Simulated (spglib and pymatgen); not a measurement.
Film: SmI3, P6₃/mmc (No. 194), a = b = 11.1661 Å, c = 4.0751 Å, α = β = 90.00°, γ = 120.00°.

Substrate: Al2O3, R-3c, hexagonal axes (No. 167), a = b = 4.8050 Å, c = 13.1162 Å, α = β = 90.00°, γ = 120.00°; face (001).

**Question.** How well do low-index faces of SmI3 match Al2O3 (001)? Give a small common cell within about 3 % in length and 1 % in angle.

**Answer.** Several could match; the one computed here: lattice matching after Zur and McGill, cells up to 250 Å², about 3 % in length and 1 % in angle, strain as put on the film; geometry alone, chemistry at the interface ignored.

```csv
film face,film meshes,substrate meshes,area (Å²),side 1 (Å),side 2 (Å),angle (°),strain 1 (%),strain 2 (%)
(001),none,–,–,–,–,–,–,–
(100),none,–,–,–,–,–,–,–
(110),2,8,160.0,8.32,19.22,90.0,+2.1,-0.6
(101),none,–,–,–,–,–,–,–
```

Al2O3: The structure is the DFT-relaxed one (GGA, GGA+U or r2SCAN) of Materials Project entry mp-1143.

The structure is the DFT-relaxed one (GGA, GGA+U or r2SCAN) of Materials Project entry mp-863028. By spglib and pymatgen, symprec 0.01 Å.
